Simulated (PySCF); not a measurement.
PySCF input file for CCl2F2, SMILES FC(Cl)(Cl)F, TDDFT-PBE/def2-SVPD. Geometry: PBE-D3(BJ)/def2-SVP.

```python
import numpy as np
from pyscf import gto, scf, dft, tdscf

mol = gto.M(
    atom='''
    F     0.00000000   -1.08439516    1.13144115
    C     0.00000000    0.00000000    0.34846049
    F     0.00000000    1.08439515    1.13144116
    Cl   -1.47225193    0.00000000   -0.66049129
    Cl    1.47225193    0.00000000   -0.66049129
    ''',
    basis='def2-SVPD',
    charge=0,
    spin=0,
    symmetry=True,
    max_memory=1600,
    verbose=4,
)
mf = dft.RKS(mol, xc='pbe').density_fit(auxbasis='def2-universal-jkfit')
mf.grids.level = 3
mf.conv_tol = 1e-9
mf.max_cycle = 100
mf.kernel()
mf.grids = dft.Grids(mol).set(level=1).build(with_non0tab=True)  # coarser grid for the response kernel
td = tdscf.TDDFT(mf)
td.singlet = True
td.nstates = 10
td.conv_tol = 1e-4
td.positive_eig_threshold = 1e-6
td.kernel(x0=td.get_init_guess(mf, 15))
td.analyze()
tt = tdscf.TDA(mf)
tt.singlet = False
tt.nstates = 4
tt.conv_tol = 1e-4
tt.positive_eig_threshold = 1e-6
tt.kernel(x0=tt.get_init_guess(mf, 9))
tt.analyze(verbose=3)
```

Log of the run:

```
PySCF version 2.14.0

[INPUT] verbose = 4
[INPUT] num. atoms = 5
[INPUT] num. electrons = 58
[INPUT] charge = 0
[INPUT] spin (= nelec alpha-beta = 2S) = 0
[INPUT] symmetry True subgroup None
[INPUT] Mole.unit = angstrom
[INPUT] Symbol           X                Y                Z      unit          X                Y                Z       unit  Magmom
[INPUT]  1 F      0.000000000000  -1.084395160000   1.131441150000 AA    0.000000000000  -2.049209863204   2.138113899563 Bohr   0.0
[INPUT]  2 C      0.000000000000   0.000000000000   0.348460490000 AA    0.000000000000   0.000000000000   0.658494891332 Bohr   0.0
[INPUT]  3 F      0.000000000000   1.084395150000   1.131441160000 AA    0.000000000000   2.049209844307   2.138113918460 Bohr   0.0
[INPUT]  4 Cl    -1.472251930000   0.000000000000  -0.660491290000 AA   -2.782152934062   0.000000000000  -1.248147645761 Bohr   0.0
[INPUT]  5 Cl     1.472251930000   0.000000000000  -0.660491290000 AA    2.782152934062   0.000000000000  -1.248147645761 Bohr   0.0

nuclear repulsion = 301.413263243228
point group symmetry = C2v
symmetry origin: [ 0.00000000e+00 -2.93233361e-09 -4.23559290e-09]
symmetry axis x: [1. 0. 0.]
symmetry axis y: [0.00000000e+00 1.00000000e+00 2.42818776e-10]
symmetry axis z: [ 0.00000000e+00 -2.42818532e-10  1.00000000e+00]
num. orbitals of irrep A1 = 45
num. orbitals of irrep A2 = 17
num. orbitals of irrep B1 = 30
num. orbitals of irrep B2 = 28
number of shells = 48
number of NR pGTOs = 186
number of NR cGTOs = 120
basis = def2-SVPD
ecp = {}


[settings echo left out]
init E= -1157.70068649299
HOMO (B1) = -0.317909069096574  LUMO (A1) = -0.0536110036749466  gap/eV = 7.19192
cycle= 1 E= -1157.0249659433  delta_E= 0.676  |g|= 0.763  |ddm|= 2.96
HOMO (B1) = -0.293182385577545  LUMO (A1) = -0.144409891617785  gap/eV = 4.04831
cycle= 2 E= -1156.55051304083  delta_E= 0.474  |g|= 1.78  |ddm|= 2.13
HOMO (B1) = -0.291595527595238  LUMO (A1) = -0.0767414430872484  gap/eV = 5.84648
cycle= 3 E= -1157.13973288391  delta_E= -0.589  |g|= 0.0664  |ddm|= 1.52
HOMO (B1) = -0.300100866761505  LUMO (A1) = -0.085896672122769  gap/eV = 5.82879
cycle= 4 E= -1157.13995270687  delta_E= -0.00022  |g|= 0.0565  |ddm|= 0.15
HOMO (B1) = -0.299161622155097  LUMO (A1) = -0.0824887279088791  gap/eV = 5.89597
cycle= 5 E= -1157.14071236283  delta_E= -0.00076  |g|= 0.0176  |ddm|= 0.084
HOMO (B1) = -0.297740046538252  LUMO (A1) = -0.081728580179973  gap/eV = 5.87797
cycle= 6 E= -1157.14077524182  delta_E= -6.29e-05  |g|= 0.00164  |ddm|= 0.0197
HOMO (B1) = -0.297856387309484  LUMO (A1) = -0.0817694327886116  gap/eV = 5.88003
cycle= 7 E= -1157.14077585435  delta_E= -6.13e-07  |g|= 0.000384  |ddm|= 0.00273
HOMO (B1) = -0.297849997363991  LUMO (A1) = -0.0817648008048852  gap/eV = 5.87998
cycle= 8 E= -1157.14077589367  delta_E= -3.93e-08  |g|= 8.84e-05  |ddm|= 0.000682
HOMO (B1) = -0.297846781587938  LUMO (A1) = -0.0817653903407471  gap/eV = 5.87987
cycle= 9 E= -1157.14077589572  delta_E= -2.05e-09  |g|= 1.03e-05  |ddm|= 0.000138
HOMO (B1) = -0.297848367294598  LUMO (A1) = -0.0817660956924402  gap/eV = 5.87990
cycle= 10 E= -1157.14077589575  delta_E= -2.5e-11  |g|= 2.55e-06  |ddm|= 1.96e-05
HOMO (B1) = -0.297847815377775  LUMO (A1) = -0.0817655351254523  gap/eV = 5.87990
Extra cycle  E= -1157.14077589574  delta_E= 2.27e-13  |g|= 2.32e-06  |ddm|= 6.97e-06
converged SCF energy = -1157.14077589574
tot grids = 28416
Overwritten attributes  positive_eig_threshold  of <class 'pyscf.tdscf.rks.CasidaTDDFT'>


******** <class 'pyscf.tdscf.rks.CasidaTDDFT'> for <class 'pyscf.df.df_jk.DFSymAdaptedRKS'> ********
nstates = 10 singlet
deg_eia_thresh = 1.000e-03
wfnsym = None
conv_tol = 0.0001
eigh lindep = 1e-12
eigh level_shift = 0
eigh max_cycle = 100


Excitation energies (eV)
[6.20204519 6.36789967 6.75974282 7.06027531 7.4503887  7.5856182
 7.93642551 8.19371452 8.37394245 8.52028679]

** Singlet excitation energies and oscillator strengths **
Excited State   1:   B1      6.20205 eV    199.91 nm  f=0.0223
      29 -> 30       -0.70099
Excited State   2:   A2      6.36790 eV    194.70 nm  f=0.0000
      28 -> 30       -0.70104
Excited State   3:   B2      6.75974 eV    183.42 nm  f=0.0001
      27 -> 30        0.68220
      28 -> 31        0.18390
Excited State   4:   A1      7.06028 eV    175.61 nm  f=0.0009
      26 -> 30        0.46412
      29 -> 31        0.53309
Excited State   5:   A1      7.45039 eV    166.41 nm  f=0.0008
      26 -> 30       -0.53040
      29 -> 31        0.46193
Excited State   6:   B2      7.58562 eV    163.45 nm  f=0.0014
      27 -> 30       -0.18093
      28 -> 31        0.68058
Excited State   7:   A2      7.93643 eV    156.22 nm  f=0.0000
      27 -> 31       -0.69912
Excited State   8:   B1      8.19371 eV    151.32 nm  f=0.0253
      25 -> 30       -0.48925
      26 -> 31        0.49716
Excited State   9:   B1      8.37394 eV    148.06 nm  f=0.0400
      29 -> 32       -0.69826
Excited State  10:   B1      8.52029 eV    145.52 nm  f=0.0897
      25 -> 30        0.43133
      26 -> 31        0.47251
      28 -> 33        0.22543
      29 -> 32       -0.10747
      29 -> 35       -0.10510

** Transition electric dipole moments (AU) **
state          X           Y           Z        Dip. S.      Osc.
  1         0.3828      0.0000     -0.0000      0.1465      0.0223
  2        -0.0000     -0.0000      0.0000      0.0000      0.0000
  3        -0.0000      0.0282      0.0000      0.0008      0.0001
  4        -0.0000     -0.0000     -0.0707      0.0050      0.0009
  5        -0.0000     -0.0000     -0.0647      0.0042      0.0008
  6        -0.0000     -0.0877     -0.0000      0.0077      0.0014
  7         0.0000      0.0000      0.0000      0.0000      0.0000
  8         0.3552      0.0000     -0.0000      0.1262      0.0253
  9         0.4417     -0.0000      0.0000      0.1951      0.0400
 10        -0.6556      0.0000     -0.0000      0.4298      0.0897

** Transition velocity dipole moments (imaginary part, AU) **
state          X           Y           Z        Dip. S.      Osc.
  1         0.0875      0.0000     -0.0000      0.0077      0.0224
  2        -0.0000     -0.0000      0.0000      0.0000      0.0000
  3         0.0000      0.0076      0.0000      0.0001      0.0002
  4        -0.0000     -0.0000     -0.0199      0.0004      0.0010
  5        -0.0000     -0.0000     -0.0216      0.0005      0.0011
  6        -0.0000     -0.0303     -0.0000      0.0009      0.0022
  7         0.0000      0.0000      0.0000      0.0000      0.0000
  8         0.1135      0.0000     -0.0000      0.0129      0.0285
  9         0.1333     -0.0000      0.0000      0.0178      0.0385
 10        -0.2067      0.0000     -0.0000      0.0427      0.0910

** Transition magnetic dipole moments (imaginary part, AU) **
state          X           Y           Z
  1        -0.0000     -1.0860     -0.0000
  2        -0.0000     -0.0000      0.6857
  3         0.1364     -0.0000      0.0000
  4        -0.0000      0.0000      0.0000
  5        -0.0000      0.0000      0.0000
  6        -0.5455      0.0000     -0.0000
  7        -0.0000     -0.0000     -0.4691
  8        -0.0000      0.2006     -0.0000
  9         0.0000      1.1232     -0.0000
 10        -0.0000      0.0917      0.0000
Overwritten attributes  positive_eig_threshold  of <class 'pyscf.tdscf.rks.TDA'>


******** <class 'pyscf.tdscf.rks.TDA'> for <class 'pyscf.df.df_jk.DFSymAdaptedRKS'> ********
nstates = 4 triplet
deg_eia_thresh = 1.000e-03
wfnsym = None
conv_tol = 0.0001
eigh lindep = 1e-12
eigh level_shift = 0
eigh max_cycle = 100


Excitation energies (eV)
[5.57443628 5.89272181 6.29368544 6.60492879]

** Triplet excitation energies and oscillator strengths **
Excited State   1:   B1      5.57444 eV    222.42 nm  f=0.0000
Excited State   2:   A2      5.89272 eV    210.40 nm  f=0.0000
Excited State   3:   B2      6.29369 eV    197.00 nm  f=0.0000
Excited State   4:   A1      6.60493 eV    187.71 nm  f=0.0000
```

The calculation finished and met its thresholds.

Cost: about 30 core-seconds (a rough figure).
